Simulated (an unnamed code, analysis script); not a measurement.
# TiClO: spin spirals and exchange

Does a spiral lie below the collinear start of TiClO, and how stiff are the moments?

Method: PBE with U = 3 eV on Ti d, PAW set soft_2, in the unnamed code.

The database entry behind the starting cell differs from later determinations by our own check (old inner coordinates), so it need not match the best structure at ambient conditions.

### Step 1. The structure

The structure is orthorhombic, space group Pmmn (No. 59). Conventional cell: a = 3.380 Å, b = 3.790 Å, c = 8.030 Å, α = 90.00°, β = 90.00°, γ = 90.00°. Ti has 4 O at 1.95 to 2.26 Å and 2 Cl at 2.32 Å nearest. Nearest to Cl lie 2 Ti at 2.32 Å. Nearest to O lie 4 Ti at 1.95 to 2.26 Å. Farther neighbours and most contacts between anions are not listed.

As a file:

```cif
data_structure
_symmetry_space_group_name_H-M 'P 1'
_symmetry_Int_Tables_number 1
_cell_length_a 3.3800
_cell_length_b 3.7900
_cell_length_c 8.0300
_cell_angle_alpha 90.000
_cell_angle_beta 90.000
_cell_angle_gamma 90.000
_cell_volume 102.87
loop_
_atom_site_label
_atom_site_type_symbol
_atom_site_fract_x
_atom_site_fract_y
_atom_site_fract_z
_atom_site_occupancy
Ti1 Ti 0.00000 0.50000 0.12200 1
Ti2 Ti 0.50000 0.00000 0.87800 1
Cl3 Cl 0.50000 0.50000 0.32000 1
Cl4 Cl 0.00000 0.00000 0.68000 1
O5 O 0.50000 0.50000 0.93500 1
O6 O 0.00000 0.00000 0.06500 1
```

The cell of this run holds 6 atoms, 2 of them with a starting moment; values «a cell» refer to the cell of the run in question.

### Step 2. Collinear start 1: ferro ++

The order that a run ends on hangs on its start, so several orders are typed and the lowest is carried on. The program's own search can turn an unstable start over.

Contents of input.yaml:

```yaml
crystal:
  lattice:
    - [3.38, 0.0, 0.0]
    - [0.0, 3.79, 0.0]
    - [0.0, 0.0, 8.03]
  atoms:
    - { symbol: Ti, position: [0.0, 0.5, 0.122], spin: 1.0 }
    - { symbol: Ti, position: [0.5, 0.0, 0.878], spin: 1.0 }
    - { symbol: Cl, position: [0.5, 0.5, 0.32] }
    - { symbol: Cl, position: [0.0, 0.0, 0.68] }
    - { symbol: O, position: [0.5, 0.5, 0.935] }
    - { symbol: O, position: [0.0, 0.0, 0.065] }
magnetization:
  spin_polarized: true
kpoints:
  mp_grid: { grid: [8, 8, 4] }
hamiltonian:
  xc: pbe
  hubbard: { sites: [{ species: Ti, l: d, u_eff: 3.0 }] }
scf:
  occupations: { method: fermi_dirac, width: 0.05 }
  max_iter: 120
  convergence: { dr2_threshold: 1.0e-08 }
output:
  write_density: true
  write_potential: true
  elf: true
  volumetric_format: npy
```

Run with:

```
dft run input.yaml --threads 2 --pin off --max-ram 8192MiB --backend cpu --events-out ev --progress --plain --runs-dir out
```

Numbers of over 12 decimals in the logs are rounded to 6 here.

Output:

```text
Ti: projections on atomic orbitals take those of the free atom [Ne] 3s2 3p6 3d2 4s2, of charge +0.00 (hamiltonian.pseudopotentials.projection_atoms); the dataset's partial waves leave at most 4.1e-7 of an orbital's norm unspanned inside its sphere
Cl: projections on atomic orbitals take those of the free atom [Ne] 3s2 3p5, of charge +0.00 (hamiltonian.pseudopotentials.projection_atoms); the dataset's partial waves leave at most 2.1e-7 of an orbital's norm unspanned inside its sphere
O: projections on atomic orbitals take those of the free atom [He] 2s2 2p4, of charge +0.00 (hamiltonian.pseudopotentials.projection_atoms); the dataset's partial waves leave at most 1.9e-8 of an orbital's norm unspanned inside its sphere
Engine: dft, aarch64-unknown-linux-gnu
Pseudopotentials: kind: paw
Pseudopotential: Ti, paw, valence charge 12, recommended cutoff 420 eV (normal), Ti.paw
Pseudopotential: Cl, paw, valence charge 7, recommended cutoff 420 eV (normal), Cl.paw
Pseudopotential: O, paw, valence charge 6, recommended cutoff 420 eV (normal), O.paw
Functional definition: PBE
  parameter kappa = 0.804
  parameter beta = 0.066725
  exchange = pbe_x(kappa = kappa, mu = beta*pi^2/3)
  correlation = pbe_c(beta = beta)
Crystal: 6 atoms, lattice volume = 102.866 Å³
Basis set: ecut = 420 eV, 2029 PW (Γ)
Bands: 32, of which v1, the nominal top of the filled ones, is band 25 counted from 1 (24 counted from 0)
Symmetry: 8 space group operations
Space group: Pmmn (ITA 59), of the structure as read, at distance tolerance 4.7e-5 Å
Magnetic group: BNS 59.405 (UNI 503), of the structure as read, at distance tolerance 4.7e-5 Å
k-points: 75 of 256
Non-local potential: Ti, projectors of the file, l = 0: 3, l = 1: 2, l = 2: 3, l = 3: 1
Non-local potential: Cl, projectors of the file, l = 0: 2, l = 1: 2, l = 2: 2
Non-local potential: O, projectors of the file, l = 0: 2, l = 1: 2, l = 2: 1
PAW form: soft (Blöchl's): semilocal exchange-correlation on the pseudo side does not see the compensation charge
PAW one-centre angular grid: Ti, 590 points (default); XC on 64 Gauss nodes
PAW one-centre angular grid: Cl, 110 points (default); XC on 64 Gauss nodes
PAW one-centre angular grid: O, 110 points (default); XC on 64 Gauss nodes
Initial density: superposition of atomic densities (chi_scale 0.1, normalization cell, long waves kept (reshape's long-wave potential 0.46 eV rms))
Starting moments: Σ|m| = 2 μB on 2 of 6 sites
Initial wavefunctions: pseudopotential atomic-orbital guess
Functional: x = pbe(κ = 0.804, μ = 0.219515), c = pbe(β = 0.066725)
SCF iter   1: F=—  HF=-8301.376000 eV  |F-HF|=—  |Δ(HF+E_count)|=         —  Δρ=6.61e-2 (↑6.61e-2 ↓4.99e-2)  dr2=4.64e1  dr2_m=1.82e-1  M=2.000 μB ∫|m|=3.015 μB  β_m=1.00  ethr=3.10e-3  ⟨swp⟩=6.8  Hψ=21088  notcnv=0
preconditioner: auto → Kerker (q_TF=auto, 2.419 Å⁻¹)  [metal: Δε(μ)=0.008 eV  Ē_g=8.377 eV  σ=0.050 eV  W_gap=0.04  n_scr=22 (ndim 8)  ℏωp=21.3 eV  f_vac=0.078  D(μ)=7.92/eV (n_scr^D=84)]
spin=Collinear: Kerker preconditioning applied to the charge; magnetization (m = ρ↑ − ρ↓) channel mixes plain (no charge-response kernel on spin).
SCF iter   2: F=—  HF=-8298.361604 eV  |F-HF|=—  |Δ(HF+E_count)|=    3.01e0  Δρ=2.48e-2 (↑2.48e-2 ↓2.40e-2)  dr2=1.02e1  dr2_m=6.85e-2  M=2.000 μB ∫|m|=2.670 μB  β_m=0.30  ethr=3.10e-3  ⟨swp⟩=3.0  Hψ=10970  notcnv=0  defer=100
SCF iter   3: F=—  HF=-8297.758416 eV  |F-HF|=—  |Δ(HF+E_count)|=   6.03e-1  Δρ=2.20e-2 (↑2.20e-2 ↓1.43e-2)  dr2=4.34e0  dr2_m=1.06e-1  M=2.000 μB ∫|m|=2.527 μB  β_m=0.30  ethr=3.10e-3  ⟨swp⟩=2.6  Hψ=8213  notcnv=0  defer=149
SCF iter   4: F=—  HF=-8297.372334 eV  |F-HF|=—  |Δ(HF+E_count)|=   3.86e-1  Δρ=1.66e-2 (↑1.66e-2 ↓1.10e-2)  dr2=1.01e0  dr2_m=9.20e-2  M=2.000 μB ∫|m|=2.410 μB  β_m=0.30  ethr=3.10e-3  ⟨swp⟩=2.6  Hψ=7452  notcnv=0  defer=149
SCF iter   5: F=—  HF=-8297.410457 eV  |F-HF|=—  |Δ(HF+E_count)|=   3.81e-2  Δρ=1.22e-2 (↑1.22e-2 ↓9.99e-3)  dr2=3.78e-1  dr2_m=8.20e-2  M=2.000 μB ∫|m|=2.365 μB  β_m=0.30  ethr=2.03e-3  ⟨swp⟩=2.8  Hψ=8276  notcnv=0  defer=165
SCF iter   6: F=—  HF=-8297.563997 eV  |F-HF|=—  |Δ(HF+E_count)|=   1.54e-1  Δρ=1.06e-2 (↑7.71e-3 ↓1.06e-2)  dr2=1.13e-1  dr2_m=5.28e-2  M=2.000 μB ∫|m|=2.322 μB  β_m=0.30  ethr=7.56e-4  ⟨swp⟩=2.4  Hψ=7329  notcnv=0  defer=165
SCF iter   7: F=—  HF=-8297.748018 eV  |F-HF|=—  |Δ(HF+E_count)|=   1.84e-1  Δρ=7.12e-3 (↑5.37e-3 ↓7.12e-3)  dr2=5.96e-2  dr2_m=3.13e-2  M=2.000 μB ∫|m|=2.291 μB  β_m=0.30  ethr=2.26e-4  ⟨swp⟩=2.4  Hψ=7844  notcnv=0  defer=191
SCF iter   8: F=—  HF=-8297.832011 eV  |F-HF|=—  |Δ(HF+E_count)|=   8.40e-2  Δρ=5.15e-3 (↑4.12e-3 ↓5.15e-3)  dr2=8.04e-3  dr2_m=1.86e-2  M=2.000 μB ∫|m|=2.259 μB  β_m=0.30  ethr=1.19e-4  ⟨swp⟩=2.3  Hψ=7114  notcnv=0  defer=191
Mixer restart at iter 8: flushing history
spin-set hold released at iteration 8 (site moments contracting): the magnetisation degrees of freedom join the quasi-Newton model from the next iteration; the mixer history was flushed
SCF iter   9: F=—  HF=-8297.877076 eV  |F-HF|=—  |Δ(HF+E_count)|=   4.51e-2  Δρ=3.81e-3 (↑3.29e-3 ↓3.81e-3)  dr2=5.24e-3  dr2_m=1.09e-2  M=2.000 μB ∫|m|=2.238 μB  β_m=0.65  ethr=1.61e-5  ⟨swp⟩=2.0  Hψ=6923  notcnv=0  defer=222
[...]
SCF 1 converged in 18 iterations: F = -8297.933027 eV  dr2 = 1.64e-9
  greatest PAW one-centre occupation: 0.999 electrons in one spin orbital (limit 2), on the Ti atom at site 1 (counted from 0), in its partial waves of l = 0
Symmetry: 4 space group operations
k-points: 75 of 256 (time reversal used)
Initial density: read from a saved state, or passed on in memory by an earlier SCF of this step, an earlier step, the calling program or the single point that the run made first
Starting moments: Σ|m| = 2 μB on 2 of 6 sites; this step starts from the density that it was given
Initial wavefunctions: those read from a saved state, or passed on in memory by an earlier step or the calling program
iter 1 solved again at ethr=3.18e-12 eV; its pass at ethr=2.00e-6 eV (dr2=1.59e-9 eV) is discarded
SCF iter   1: F=—  HF=-8297.933027 eV  |F-HF|=—  |Δ(HF+E_count)|=         —  Δρ=6.65e-7 (↑4.96e-7 ↓6.65e-7)  dr2=1.58e-9  dr2_m=8.72e-11  M=2.000 μB ∫|m|=2.158 μB  ethr=3.18e-12  ⟨swp⟩=1.0  Hψ=26632  notcnv=0
preconditioner: auto → Resta (q_TF=auto, 2.419 Å⁻¹)  ε∞=5.4  [insulator: Δε(μ)=1.861 eV  Ē_g=10.137 eV  σ=0.050 eV  W_gap=1.00  n_scr=22 (ndim 8)  ℏωp=21.3 eV  f_vac=0.128  D(μ)=0.00/eV (n_scr^D=0)  ε∞_Penn≈5.4]
spin=Collinear: Resta preconditioning applied to the charge; magnetization (m = ρ↑ − ρ↓) channel mixes plain (no charge-response kernel on spin).
SCF iter   2: F=—  HF=-8297.933028 eV  |F-HF|=—  |Δ(HF+E_count)|=   6.65e-7  Δρ=3.61e-5 (↑3.61e-5 ↓2.46e-5)  dr2=4.37e-6  dr2_m=6.90e-8  M=2.000 μB ∫|m|=2.158 μB  ethr=2.00e-6  ⟨swp⟩=1.0  Hψ=17076  notcnv=0
SCF iter   3: F=—  HF=-8297.933027 eV  |F-HF|=—  |Δ(HF+E_count)|=   7.03e-7  Δρ=3.16e-6 (↑2.61e-6 ↓3.16e-6)  dr2=7.74e-8  dr2_m=1.85e-9  M=2.000 μB ∫|m|=2.158 μB  ethr=1.02e-8  ⟨swp⟩=1.0  Hψ=10200  notcnv=0
SCF iter   4: F=-8297.933027 eV  HF=-8297.933027 eV  |F-HF|=6.91e-11  |Δ(HF+E_count)|=   3.91e-8  Δρ=1.69e-7 (↑1.69e-7 ↓1.50e-7)  dr2=9.67e-11  dr2_m=3.70e-12  M=2.000 μB ∫|m|=2.158 μB  ethr=2.00e-11  ⟨swp⟩=1.0  Hψ=10200  notcnv=0
an SCF along what the orbitals of the run's state read of its open shells (or to have them read: on a GPU, or by another smearing), with 4 of the crystal's symmetry operations given up, reached no lower state that the run goes on to. This is no proof of a minimum
k-points: 102 of 256
iter 1 solved again at ethr=3.18e-12 eV; its pass at ethr=2.00e-6 eV (dr2=1.59e-9 eV) is discarded
SCF iter   1: F=—  HF=-8297.933027 eV  |F-HF|=—  |Δ(HF+E_count)|=         —  Δρ=6.65e-7 (↑4.96e-7 ↓6.65e-7)  dr2=1.58e-9  dr2_m=8.72e-11  M=2.000 μB ∫|m|=2.158 μB  ethr=3.18e-12  ⟨swp⟩=1.0  Hψ=36383  notcnv=0
spin=Collinear: Resta preconditioning applied to the charge; magnetization (m = ρ↑ − ρ↓) channel mixes plain (no charge-response kernel on spin).
SCF iter   2: F=—  HF=-8297.933028 eV  |F-HF|=—  |Δ(HF+E_count)|=   6.33e-7  Δρ=3.59e-5 (↑3.59e-5 ↓2.32e-5)  dr2=4.26e-6  dr2_m=7.88e-8  M=2.000 μB ∫|m|=2.158 μB  ethr=2.00e-6  ⟨swp⟩=1.0  Hψ=23272  notcnv=0
SCF iter   3: F=—  HF=-8297.933027 eV  |F-HF|=—  |Δ(HF+E_count)|=   6.73e-7  Δρ=3.36e-6 (↑2.70e-6 ↓3.36e-6)  dr2=8.25e-8  dr2_m=1.99e-9  M=2.000 μB ∫|m|=2.158 μB  ethr=1.00e-8  ⟨swp⟩=1.0  Hψ=13872  notcnv=0
SCF iter   4: F=-8297.933027 eV  HF=-8297.933027 eV  |F-HF|=8.91e-11  |Δ(HF+E_count)|=   4.13e-8  Δρ=1.70e-7 (↑1.70e-7 ↓1.67e-7)  dr2=1.11e-10  dr2_m=4.19e-12  M=2.000 μB ∫|m|=2.158 μB  ethr=2.00e-11  ⟨swp⟩=1.0  Hψ=13872  notcnv=0
an SCF along what the orbitals of the run's state read of its open shells (or to have them read: on a GPU, or by another smearing), with 4 of the crystal's symmetry operations given up (102 k-points in place of 75), reached no lower state that the run goes on to. This is no proof of a minimum
SCF converged after 18 iterations
Magnetization: 2.0000 μB (26.0000 up, 24.0000 down)
Absolute magnetization: 2.1386 μB (∫|ρ↑−ρ↓|, with the PAW one-centre terms)
Spin contamination: 0.0061 ħ² per cell (⟨S²⟩ above its minimum at these occupations)
Per-site moments (μB) at R_I (Å): [(0.681326, 0.804166), (0.681326, 0.804166), (0.00413378, 0.957143), (0.00413378, 0.957143), (-0.016925, 0.804166), (-0.016925, 0.804166)]
Free energy (F): -8297.933027 eV
Harris-Foulkes:  -8297.933027 eV  (|F-HF|=5.04e-10)
Internal energy: -8297.933027 eV  (E = F + TS)
E sigma→0 (E₀):  -8297.933027 eV
Fermi energy:    7.614651 eV
--- Per-component energies (eV) ---
  E_band       = -524.147166
  E_kinetic    = 1222.539713
  E_local      = -5446.114436  (includes V_loc(G=0)·N_el)
  E_nonlocal   = 168.092750
  E_hartree    = 2308.053684
  E_xc         = -559.410956
  E_vxc        = -679.639866  (∫ρ·V_xc dr)
  E_hubbard    = 3.486119  (on-site DFT+U / exact-exchange correction)
  E_vhub       = -0.192103  (the Hubbard potential's part of the band-sum identity)
  E_paw        = -3729.478779  (= ΣΔE_a)
  E_vpaw       = -404.944213  (= ΣTr[D̂ρ^β])
  E_aug_tail   = 0.005437  (compensation charges beyond the density's cutoff)
  E_ewald      = -2265.106559
  E_smearing   = -0.000000  (= −TS)
  E_closure    = 0.000000  (closes the sum)
  Σ components = -8297.933027   (vs F -8297.933027, Δ=0.00e0)
--- Band table (eV; the first three rows and the last of 150) ---
  k-point 0 ↑: bands = [... 21 lower, 3.9862, 4.2052, 4.5958, 5.9339, 5.9398, 8.4955, 9.2876, 10.0112, ... 3 higher]
  k-point 1 ↑: bands = [... 21 lower, 3.9847, 3.9880, 4.5787, 5.9279, 5.9742, 8.4957, 9.2873, 9.9841, ... 3 higher]
  k-point 2 ↑: bands = [... 21 lower, 3.9854, 3.9961, 4.5610, 5.9320, 5.9948, 8.4958, 9.2871, 9.9640, ... 3 higher]
  k-point 74 ↓: bands = [... 21 lower, 3.2582, 3.8554, 3.8554, 9.6052, 9.6052, 10.3208, 10.3208, 11.2827, ... 3 higher]
Occupation matrices written to <dir>
```

It took 2.1 min on 2 threads of Arm Neoverse V2, shared host; peak memory 1.7 GiB.

Reading the cycles: dr2 is the Hartree energy of the density residual (eV), the measure of convergence; HF is the Harris–Foulkes estimate of the energy, which meets the free energy F at convergence.

It ends ferromagnetic, with 0.681 μB on the largest site.

### Step 3. Collinear start 2: antiferro +-

A self-consistent run from these starting moments shows which magnetic state they lead to.

input.yaml, the sections that differ from step 2:

```yaml
crystal:
  lattice:
    - [3.38, 0.0, 0.0]
    - [0.0, 3.79, 0.0]
    - [0.0, 0.0, 8.03]
  atoms:
    - { symbol: Ti, position: [0.0, 0.5, 0.122], spin: 1.0 }
    - { symbol: Ti, position: [0.5, 0.0, 0.878], spin: -1.0 }
    - { symbol: Cl, position: [0.5, 0.5, 0.32] }
    - { symbol: Cl, position: [0.0, 0.0, 0.68] }
    - { symbol: O, position: [0.5, 0.5, 0.935] }
    - { symbol: O, position: [0.0, 0.0, 0.065] }
# magnetization, kpoints, hamiltonian, scf: as in step 2
# output: removed
```

Output:

```text
[...]
Crystal: 6 atoms, lattice volume = 102.866 Å³
Basis set: ecut = 420 eV, 2029 PW (Γ)
Bands: 32, of which v1, the nominal top of the filled ones, is band 25 counted from 1 (24 counted from 0)
Symmetry: 4 space group operations
[...]
k-points: 75 of 256 (time reversal used)
[...]
Starting moments: Σ|m| = 2 μB on 2 of 6 sites
[...]
Absolute magnetization: 2.1363 μB (∫|ρ↑−ρ↓|, with the PAW one-centre terms)
[...]
Per-site moments (μB) at R_I (Å): [(0.677552, 0.804166), (-0.677554, 0.804166), (0.00435012, 0.957143), (-0.00434998, 0.957143), (0.030079, 0.804166), (-0.030079, 0.804166)]
Free energy (F): -8297.934022 eV
[...]
Internal energy: -8297.934022 eV  (E = F + TS)
E sigma→0 (E₀):  -8297.934022 eV
Fermi energy:    7.677503 eV
[...]
Occupation matrices written to <dir>
[key lines of the parts left out:]
SCF converged after 19 iterations
Magnetization: 0.0000 μB (25.0000 up, 25.0000 down)
```

It took 1.7 min on 2 threads; peak memory 1.7 GiB.

It ends antiferromagnetic, with 0.678 μB on the largest site.

### Step 4. The collinear states

```tsv
typed order	atoms	final state	energy (meV/atom)	largest moment (μB)
ferro ++	6	ferromagnetic	0.17	0.68
antiferro +-	6	antiferromagnetic	0.00	0.68
```

The session goes on from the lowest state with moments found, typed antiferro +-.

Spin moment in the atom's sphere by atom:

```tsv
atom	spin moment in the atom's sphere (μB)
Ti1	0.678
Ti2	-0.678
Cl3	0.004
Cl4	-0.004
O5	0.030
O6	-0.030
```

Tables count atoms from 1; parts of the log count from 0.

Each spiral starts from these moments, tilted 90° from the rotation axis z (a flat spiral), with their directions locked in the turning frame; energies are taken at the locked directions, corrected for the field of the lock. Spin–orbit coupling is switched off, so the energy does not depend on how the axis lies in the crystal. The folder named start holds the saved collinear state, from which each run begins.

### Step 5. q = (0, 0, 0)

The reference is the same input at q = 0, so that basis and exchange-correlation form match those at other q. Every q is chosen so that q/2 is a mesh vector: every spiral then samples the k-points of q = 0, and much mesh noise cancels.

input.yaml, the sections that differ from step 3:

```yaml
crystal:
  lattice:
    - [3.38, 0.0, 0.0]
    - [0.0, 3.79, 0.0]
    - [0.0, 0.0, 8.03]
  atoms:
    - { symbol: Ti, position: [0.0, 0.5, 0.122], spin: 0.68, spin_axis: [1.0, 0.0, 0.0] }
    - { symbol: Ti, position: [0.5, 0.0, 0.878], spin: 0.68, spin_axis: [-1.0, 0.0, 0.0] }
    - { symbol: Cl, position: [0.5, 0.5, 0.32] }
    - { symbol: Cl, position: [0.0, 0.0, 0.68] }
    - { symbol: O, position: [0.5, 0.5, 0.935] }
    - { symbol: O, position: [0.0, 0.0, 0.065] }
basis:
  ecutwfc: 420.0
magnetization:
  noncollinear: true
  spin_spiral: { q: [0.0, 0.0, 0.0] }
  spin_locking: { lock_directions: true }
checkpoint:
  read: start
# kpoints, hamiltonian, scf: as in step 3
```

Output:

```text
Warning: magnetization.spin_spiral: disabling space-group detection — beside a Hubbard shell, its report or a lock it is not worked out which of the operations that keep the spiral keep those too, and one that does not would average them into another order's, and files of the run's orbitals state none, so no spatial operation reduces the k-mesh or symmetrises the density; of a planar spiral with no Hubbard correction or report and no files of its own orbitals, on a mesh that holds points beside their negatives, k and −k, whose spinors are each other's conjugates with the components exchanged, are solved as one point, and the moment along z is held at nought; [rest of the remark cut]
Warning: checkpoint.read: spin treatment differs: saved collinear, current noncollinear; the saved charge density seeds this run and the saved magnetisation is carried along the axis that this deck's starting moments share; the saved density holds an absolute magnetisation of 2.2e0 μB; saved orbitals are not carried; the saved PAW projector densities are carried along that axis; the saved DFT+U occupations are carried along that axis
Warning: checkpoint.read: magnetization.spin_spiral differs: saved none, current q = [0, 0, 0]; the saved state is no spin spiral's: the SCF starts from none of its orbitals and from its density, each atom's moment turned about z as a whole to its place on this deck's spiral. A spiral's own state at q: [0, 0, 0] serves better
[...]
Crystal: 6 atoms, lattice volume = 102.866 Å³
Basis set: ecut = 420 eV, 2029 PW (Γ)
Bands: 62, of which v1, the nominal top of the filled ones, is band 50 counted from 1 (49 counted from 0)
Symmetry: 1 space group operations
k-points: 256
Spin spiral: q = (0, 0, 0) of the reciprocal vectors; moments are told in the frame that turns with it, a site's in that at the site
[...]
SCF iter   1: F=-8297.934009 eV  HF=-8297.934009 eV  |F-HF|=1.37e-8  |Δ(HF+E_count)|=         —  Δρ=1.85e-6  dr2=3.03e-9  dr2_m=1.31e-10  ethr=3.95e-8  |M|=1.58e-7 ∫|m|=2.16e0 μB  |m|>n=0.0e0 m-floor=0.0e0 τ_xc=1.1e-7 mc-row=0.0e0  β_m=0.30  ⟨swp⟩=4.5  Hψ=112141  notcnv=0
[...]
spin=Noncollinear: Resta preconditioning applied to the charge; magnetization (m_x, m_y, m_z) channels mix plain (no charge-response kernel on spin).
SCF iter   2: F=-8297.934009 eV  HF=-8297.934009 eV  |F-HF|=8.51e-9  |Δ(HF+E_count)|=   1.15e-8  Δρ=1.36e-6  dr2=1.97e-9  dr2_m=8.03e-11  ethr=6.05e-12  |M|=1.03e-8 ∫|m|=2.16e0 μB  |m|>n=0.0e0 m-floor=0.0e0 τ_xc=6.8e-9 mc-row=0.0e0  ⟨swp⟩=3.6  Hψ=41792  notcnv=0
SCF 1 converged in 2 iterations: F = -8297.934009 eV  dr2 = 1.97e-9
[...]
SCF converged after 2 iterations
Stability not checked: this state was not tested for a lower state beside it, because a magnetisation constraint still acts at the end of the SCF (magnetization_constraint; see scf.lower_state_search)
Magnetization: |M| = 0.0000 μB,  M = (+0.0000, -0.0000, -0.0000) μB
Absolute magnetization: 2.1353 μB (∫|m|, with the PAW one-centre terms)
  site 0: m = (+0.6776, -0.0000, -0.0000) μB, |m| = 0.6776 μB  (R = 0.80 Å)
  site 1: m = (-0.6776, -0.0000, +0.0000) μB, |m| = 0.6776 μB  (R = 0.80 Å)
  site 2: m = (+0.0043, -0.0000, -0.0000) μB, |m| = 0.0043 μB  (R = 0.96 Å)
  site 3: m = (-0.0043, -0.0000, -0.0000) μB, |m| = 0.0043 μB  (R = 0.96 Å)
  site 4: m = (+0.0301, -0.0000, -0.0000) μB, |m| = 0.0301 μB  (R = 0.80 Å)
  site 5: m = (-0.0301, +0.0000, -0.0000) μB, |m| = 0.0301 μB  (R = 0.80 Å)
--- Magnetisation constraints (ε_frz = 1.0e-4 eV) ---
  site  kind           target                            achieved (μB)             |Δ|max (μB)  g (eV/μB)                   λ_eff  esc  ok   flags
  0     per_site_axis  ê (+1.000, +0.000, +0.000) ≥0.00  (+0.678, -0.000, -0.000)  2.79e-9      (+0.0e0, -3.8e-9, -5.6e-9)  1.000  0    yes
  1     per_site_axis  ê (-1.000, +0.000, +0.000) ≥0.00  (-0.678, -0.000, +0.000)  1.90e-9      (+0.0e0, -3.8e-9, +2.1e-9)  1.000  0    yes
Free energy (F): -8297.934009 eV
[...]
Internal energy: -8297.934009 eV  (E = F + TS)
E sigma→0 (E₀):  -8297.934009 eV
Fermi energy:    7.677508 eV
[...]
```

Elapsed: 1.8 min, on 2 threads; peak memory 3.5 GiB.

The largest moment is 0.678 μB, against 0.678 μB in the collinear run.

(Continued in part 2 of 2.)

[Logs and program files are shortened in this print: banners, set-up blocks, solver, clock and traceback lines can be left out without a mark of their own.]

[Logs are printed without paths, hosts, clocks, repeated set-up lines and the standing remarks that a program may print on its own settings, such as how far it seeks lower states.]

[Hosts, paths, dates, database ids (printed as entryN), source tags and the programs' standing remarks are cut or masked in the printed files.]
